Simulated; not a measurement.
# BiN (model cell, started as NiAs type): following an unstable mode

Wanted: the energy along a soft mode of BiN (model cell, started as NiAs type) and the structure at the end.

Main program and level: unnamed code; DFT PBEsol, scalar-relativistic, plane waves, PAW.

This is a report of a sequence of runs, with most program output left out.

The structure was built from a prototype and need not be the compound's stable phase.

## 1. The structure

The structure is hexagonal, space group P6_3/mmc (No. 194). The conventional cell has a = 3.497 Å, b = 3.497 Å, c = 6.333 Å, α = 90.00°, β = 90.00°, γ = 120.00°. Bi has 6 N at 2.57 Å nearest. Nearest to N lie 6 Bi at 2.57 Å. Farther neighbours and most contacts between anions are not listed.

## 2. The dispersion

The cell comes from relaxations at this level that are not shown. The mesh has a single point along some directions, so zone-edge points there are not solved. Linear response on a 3×3×1 q mesh gives force constants as far as a supercell of that size would.

input.yaml

```yaml
crystal:
  lattice:
    - [3.4973696593, 2.9557e-06, 0.0]
    - [-1.7486873894, 3.0288094935, 0.0]
    - [0.0, 0.0, 6.333470015]
  atoms:
    - { symbol: Bi, position: [0.0, 0.0, 0.0] }
    - { symbol: Bi, position: [0.0, 0.0, 0.5] }
    - { symbol: "N", position: [0.3333333333, 0.6666666667, 0.25] }
    - { symbol: "N", position: [0.6666666667, 0.3333333333, 0.75] }
kpoints:
  mp_grid: { grid: [12, 12, 6] }
hamiltonian:
  xc: pbesol
scf:
  occupations: { method: methfessel_paxton, width: 0.15 }
output:
  eigenvalues: true
phonons:
  method: dfpt
  qmesh: [3, 3, 1]
  temperatures: { t_max: 1000, t_step: 50 }
  qpath:
    path:
      - [[0.0, 0.0, 0.0], [0.5, 0.0, 0.0], [0.33333333, 0.33333333, 0.0], [0.0, 0.0, 0.0], [0.0, 0.0, 0.5], [0.5, 0.0, 0.5], [0.33333333, 0.33333333, 0.5], [0.0, 0.0, 0.5]]
      - [[0.5, 0.0, 0.5], [0.5, 0.0, 0.0]]
      - [[0.33333333, 0.33333333, 0.5], [0.33333333, 0.33333333, 0.0]]
    npoints: 10
```

On the command line:

```console
$ dft run input.yaml --threads 4 --pin off --max-ram 7168MiB --backend cpu --events-out ev --progress --plain --runs-dir out
```

Wall time 8.2 min (4 threads of Arm Neoverse N1, shared host); peak memory 3.7 GiB; 32 min of CPU time.

This step gave:

| Property | Result |
| --- | --- |
| volume per atom | 16.77 Å³ |
| gap on the k-mesh | 0 eV |
| sum-rule residual before enforcement | 1.88e-5 eV/Å² |
| point group | 6/mmm |
| highest optical mode at the zone centre (no LO-TO term) | 366.3 cm⁻¹ |
| lowest optical zone-centre mode | -278.3 cm⁻¹ |
| lowest mode on the q mesh (acoustic modes at Γ apart) | -278.3 cm⁻¹ |
| highest frequency at a solved wavevector (no LO-TO term at Γ) | 366.3 cm⁻¹ |

Frequencies (cm⁻¹) solved at each irreducible wavevector; negative means imaginary. Frequencies by wavevector, by row:

```tsv
q in reciprocal lattice units	star	mode 1	mode 2	mode 3	mode 4	mode 10	mode 11	mode 12
0 0 0	1	-278.3	-43.7	-43.7	0	272.9	272.9	366.3
0 0.3333 0	6	-173.2	-75	-43.2	32.1	292.2	292.2	335.6
0.3333 0.3333 0	2	-116.3	-60.9	74.7	74.7	285	285	312.8
```

Symmetry leaves 3 wavevectors to solve. The lowest mode among them, the acoustic zeros apart, lies at Γ and is imaginary, 278.3i cm⁻¹, so the energy falls along it.

## 3. The mode frozen in, largest atomic shift 0 Å

The mode followed lies at q = (0, 0.333, 0) with frequency 173.2i cm⁻¹, one of the unstable modes though not the softest. At small amplitude the distorted cell has space group no. 12 by a symmetry search on the positions. The undistorted cell that holds it gives the zero of energy on the same k mesh.

System of this step: BiN (model cell, started as NiAs type). It takes space group P6_3/mmc (No. 194, hexagonal). The conventional cell has a = 3.497 Å, b = 3.497 Å, c = 6.333 Å, α = 90.00°, β = 90.00°, γ = 120.00°. Nearest to Bi lie 6 N at 2.57 Å. Nearest to N lie 6 Bi at 2.57 Å. Farther neighbours and most contacts between anions are not listed.

input.yaml

```yaml
crystal:
  lattice:
    - [-3.4973696593, -2.9557e-06, 0.0]
    - [0.0, 0.0, -6.333470015]
    - [1.7486925089, -9.0864314363, 0.0]
  atoms:
    - { symbol: Bi, position: [0.6666666667, 0.0, 0.3333333333] }
    - { symbol: Bi, position: [0.0, 0.0, 0.0] }
    - { symbol: Bi, position: [0.3333333333, 0.0, 0.6666666667] }
    - { symbol: Bi, position: [0.6666666667, 0.5, 0.3333333333] }
    - { symbol: Bi, position: [0.0, 0.5, 0.0] }
    - { symbol: Bi, position: [0.3333333333, 0.5, 0.6666666667] }
    - { symbol: "N", position: [0.2222222222, 0.75, 0.4444444444] }
    - { symbol: "N", position: [0.5555555556, 0.75, 0.1111111111] }
    - { symbol: "N", position: [0.8888888889, 0.75, 0.7777777778] }
    - { symbol: "N", position: [0.7777777778, 0.25, 0.5555555556] }
    - { symbol: "N", position: [0.1111111111, 0.25, 0.2222222222] }
    - { symbol: "N", position: [0.4444444444, 0.25, 0.8888888889] }
kpoints:
  mp_grid: { grid: [10, 6, 10] }
hamiltonian:
  xc: pbesol
scf:
  occupations: { method: methfessel_paxton, width: 0.15 }
output:
  forces: true
  stress: true
  eigenvalues: true
```

The job ended after 34 s (4 threads; peak memory 1.4 GiB; 2.3 min of CPU time).

Numbers from this step:

```
pressure                         : -0.07878 GPa
energy from the undistorted cell : 0 meV/atom
```

The run ends at a pressure of -0.08 GPa, with forces up to 0.0031 eV/Å.

## 4. The mode frozen in, largest atomic shift 0.32 Å

The atoms are moved along the unstable eigenvector, the largest shift by 0.32 Å, with the cell fixed.

input.yaml

```yaml
crystal:
  lattice:
    - [-3.4973696593, -2.9557e-06, 0.0]
    - [0.0, 0.0, -6.333470015]
    - [1.7486925089, -9.0864314363, 0.0]
  atoms:
    - { symbol: Bi, position: [0.6652500537, 0.0036410669, 0.3305001074] }
    - { symbol: Bi, position: [0.0014165672, -0.0036409493, 0.0028331345] }
    - { symbol: Bi, position: [0.3333333277, 1.45e-08, 0.6666666554] }
    - { symbol: Bi, position: [0.6680832796, 0.5036410669, 0.3361665593] }
    - { symbol: Bi, position: [-0.0014165672, 0.4963590507, -0.0028331345] }
    - { symbol: Bi, position: [0.333333339, 0.5000000145, 0.666666678] }
    - { symbol: "N", position: [0.2222222222, 0.7055927294, 0.4444444444] }
    - { symbol: "N", position: [0.5555555556, 0.8005239892, 0.1111111111] }
    - { symbol: "N", position: [0.8888888889, 0.7438816704, 0.7777777778] }
    - { symbol: "N", position: [0.7777777778, 0.2561179507, 0.5555555556] }
    - { symbol: "N", position: [0.1111111111, 0.1994747746, 0.2222222222] }
    - { symbol: "N", position: [0.4444444444, 0.2944074966, 0.8888888889] }
kpoints:
  mp_grid: { grid: [10, 6, 10] }
hamiltonian:
  xc: pbesol
scf:
  occupations: { method: methfessel_paxton, width: 0.15 }
output:
  forces: true
  stress: true
  eigenvalues: true
  write_density: true
  write_potential: true
  elf: true
  volumetric_format: npy
```

Elapsed: 79 s, on 4 threads; peak memory 1.7 GiB; 5.2 min of CPU time.

Numbers from this step:

- pressure: 1.971 GPa
- energy from the undistorted cell: -9.795 meV/atom

The energy, extrapolated to zero smearing, is -9.79 meV/atom against the undistorted cell.

The run ends at a pressure of 1.97 GPa, with forces up to 0.32 eV/Å.

## 5. Energy along the mode, all amplitudes (two of the runs are shown above)

An imaginary frequency means negative curvature, so the energy should fall and then rise again as anharmonic terms take over.

Numbers from this step:

- depth at the lowest point sampled: 9.795 meV/atom
- largest atomic shift at that point: 0.32 Å

The energy from the parent by largest atomic shift:

```tsv
largest atomic shift (Å)	energy from the parent (meV/atom)
0.000	0
0.040	-0.406
0.080	-1.57
0.140	-4.35
0.220	-8.36
0.320	-9.79
0.450	1.84
0.600	43.5
```

Displacement at unit largest shift by atom:

```tsv
atom	x (Å)	y (Å)	z (Å)	size
Bi1	0.00	0.08	-0.07	0.11
Bi2	0.00	-0.08	0.07	0.11
Bi3	0.00	0.00	0.00	0.00
Bi4	0.00	-0.08	-0.07	0.11
Bi5	0.00	0.08	0.07	0.11
Bi6	0.00	0.00	0.00	0.00
N7	0.00	0.00	0.88	0.88
N8	0.00	0.00	-1.00	1.00
N9	0.00	0.00	0.12	0.12
N10	0.00	0.00	-0.12	0.12
N11	0.00	0.00	1.00	1.00
N12	0.00	0.00	-0.88	0.88
```

The lowest of the steps tried is at 0.32 Å, 9.79 meV/atom below the parent; the bottom of the well need not coincide with a step.

## 6. Relaxation from the frozen mode

Starting from the lowest point found, all atoms and the cell are let go, so that strain and other modes of the same symmetry can join in.

Changes to input.yaml since step 4:

```diff
@@ -28,5 +28,6 @@
   eigenvalues: true
-  write_density: true
-  write_potential: true
-  elf: true
-  volumetric_format: npy
+relax:
+  adjacent_minimum: "off"
+  f_tol: 0.002
+  max_steps: 120
+  cell: { stress_tol: 0.03 }
```

Wall time 24 min (4 threads); peak memory 2.1 GiB.

The steps of the relaxation:

```tsv
step	energy less that of the first step (eV)	largest force component (eV/Å)	pressure (GPa)	volume (Å³)
1	0.0000	0.2609	1.97	201.27
2	-0.0172	0.4014	-2.86	209.10
3	-0.1332	0.2997	-0.73	205.41
4	-0.2533	0.3621	0.61	203.76
5	-0.5312	0.4725	-1.05	209.15
6	-0.6522	0.7890	0.10	211.20
7	-1.0206	0.4023	1.95	209.17
8	-1.1541	0.2734	0.52	213.24
9	-1.0728	0.4763	-3.27	221.28
10	-1.1952	0.2208	0.03	213.87
11	-1.2433	0.1398	0.01	213.74
12	-1.2709	0.1670	0.09	213.60
13	-1.2812	0.0337	-0.03	213.22
14	-1.2827	0.0101	-0.01	212.98
15	-1.2829	0.0082	0.01	212.88
16	-1.2829	0.0018	0.00	212.91
17*	-1.3338	0.0023	0.29	212.91
18	-1.3343	0.0187	-0.09	214.03
19	-1.3353	0.0086	-0.01	213.65
20	-1.3353	0.0027	0.02	213.66
21	-1.3353	0.0004	0.00	213.68
22*	-1.3369	0.0004	0.00	213.68
```

Relaxation steps marked * repeat the geometry before them on a plane-wave basis chosen anew for their cell, so energy and pressure can jump there. Relaxation step 9 was tried and not accepted.

The run keeps the 4 symmetry operations that it works with, so distortions that break them were not tested.

```tsv
cell as run	before	after	change
a (Å)	3.497	3.526	+0.8 %
b (Å)	6.333	6.870	+8.5 %
c (Å)	9.253	9.004	-2.7 %
α (°)	90.00	92.59	+2.9 %
β (°)	100.89	101.29	+0.4 %
volume (Å³/atom)	16.77	17.81	+6.2 %
```

The atoms that moved most (Å, as changes of fractional coordinates times the final cell):

```tsv
atom	dx	dy	dz	length
Bi2	0.000	-0.005	0.827	0.827
Bi1	0.000	0.005	-0.827	0.827
Bi5	0.000	-0.036	0.790	0.791
Bi4	0.000	0.036	-0.790	0.791
N11	0.000	-0.155	-0.587	0.608
N8	0.000	0.155	0.587	0.608
N12	0.000	0.055	0.391	0.395
N7	0.000	-0.055	-0.391	0.395
```

The relaxed structure:

```xyz
12
Lattice="-3.5261 0.0000 0.0000 0.0000 0.1497 -6.8688 1.7630 -8.8272 0.2147" Properties=species:S:1:pos:R:3 pbc="T T T"
Bi   -1.7630   -2.9115   -0.7814
Bi    0.0000   -0.0309    0.8529
Bi    0.0000   -5.8848    0.1432
Bi   -1.7630   -2.8560   -4.1777
Bi    0.0000    0.0633   -2.6195
Bi    0.0000   -5.8099   -3.2912
N     0.0000   -3.8729   -5.1421
N    -1.7630   -0.7058   -4.8873
N    -1.7630   -6.6194   -4.9979
N    -1.7630   -5.0005   -1.5846
N     0.0000   -2.0869   -1.9099
N     0.0000   -7.7470   -1.4404
```

This step gave:

```
pressure        : 6.64e-4 GPa
volume per atom : 17.81 Å³
```

The distorted start has space group C2/m; the relaxation ends in C2/m.

## 7. The phases reached

The phases reached along the modes that were followed are set side by side.

Energies are those of the first relaxation, on the mesh of the frozen mode; space group, volume and gap are those of the last relaxation. Phases, by row:

```tsv
mode frozen in	space group	energy from parent (meV/atom)	volume (Å³/atom)	gap on mesh (eV)	lowest zone-centre optical mode (cm⁻¹)	largest shift (Å)
parent	P6_3/mmc	0	16.77	0	–	–
q = (0, 0, 0), 278i cm⁻¹	P6_3mc	-149.9	18.44	0	14.9	0.33
q = (0, 0.333, 0), 173i cm⁻¹	C2/m	-121.2	17.81	0	–	0.854
```

## 8. Summary of results

| Property | Result |
| --- | --- |
| unstable mode of the parent | q = (0, 0.333, 0), 173i cm⁻¹ |
| depth at the lowest point sampled | 9.79 meV/atom |
| largest atomic shift at that point | 0.32 Å |
| space group reached (within 0.01 Å) | C2/m |
| energy gained over the parent (first relaxation, on the mesh of the frozen mode) | 121 meV/atom |
| volume per atom, phase reached | 17.8 Å³ |

**Reading.** From this start the structure relaxes into C2/m, 121 meV/atom below the parent. At the parent's cell the well is 9.795 meV/atom deep on the steps tried, with its lowest point at a shift of 0.32 Å. Relaxing atoms and cell changes the gain by +111.41 meV/atom against the lowest step (energies at zero smearing). Most of the total comes from this relaxation. The frozen pattern makes up only 1 % of the final shifts of the atoms, so other modes or strain give most of the change. The modes of the phase reached were not computed on this path. Of the 2 patterns followed to their end from this parent, this one ends 28.7 meV/atom above the lowest, P6_3mc. Each path keeps the symmetry of its pattern, so a lower phase may lie along a pattern not tried. The q mesh is too sparse to interpolate, so only the solved wavevectors are given. With no gap, or one that is small against the smearing, the frequencies hang on the k mesh and the smearing, most of all near Kohn anomalies. Spin-orbit coupling is left out, which can matter for the heavy elements here. The starting cell was built on a prototype and not taken from a measurement, so the phase need not exist.

[Logs are printed without paths, hosts, clocks, repeated set-up lines and the standing remarks that a program may print on its own settings, such as how far it seeks lower states.]

[Hosts, paths, dates, database ids (printed as entryN), source tags and the programs' standing remarks are cut or masked in the printed files.]
